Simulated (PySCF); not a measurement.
Gas-phase reaction: 2 Sb + 3 I₂ = 2 SbI₃

Method: PySCF energies (xtb for GFN2) plus ideal-gas RRHO corrections (1 bar). † marks an energy on the PBE0/def2-TZVP geometry and frequencies; other levels use their own. CCSD(T) freezes the core. Open shells (unrestricted): Sb (multiplicity 4); the rest are closed-shell singlets. GFN2 has no spin-polarisation term. B3LYP is the form with VWN-RPA correlation. I, Sb: scalar-relativistic def2 core potential, no spin-orbit coupling. CCSD(T) isn't extrapolated to the basis-set limit.

```csv
level,"ΔH°(298 K), kJ"
B3LYP/def2-TZVP†,-763
CCSD(T)/def2-SVP†,-642
GFN2-xTB,?
HF/def2-TZVP†,-454
M06-2X/def2-TZVP†,-669
PBE/def2-TZVP†,-816
PBE0/def2-QZVP†,?
PBE0/def2-TZVP,?
r2SCAN/def2-TZVP†,?
ωB97M-V/def2-TZVP†,-766
ωB97X-V/def2-TZVP†,-813
```

Problem. What belongs in the gaps?

Solution. 
- GFN2-xTB, ΔH°(298 K), kJ: -992
- PBE0/def2-QZVP†, ΔH°(298 K), kJ: -783
- PBE0/def2-TZVP, ΔH°(298 K), kJ: -782
- r2SCAN/def2-TZVP†, ΔH°(298 K), kJ: -806
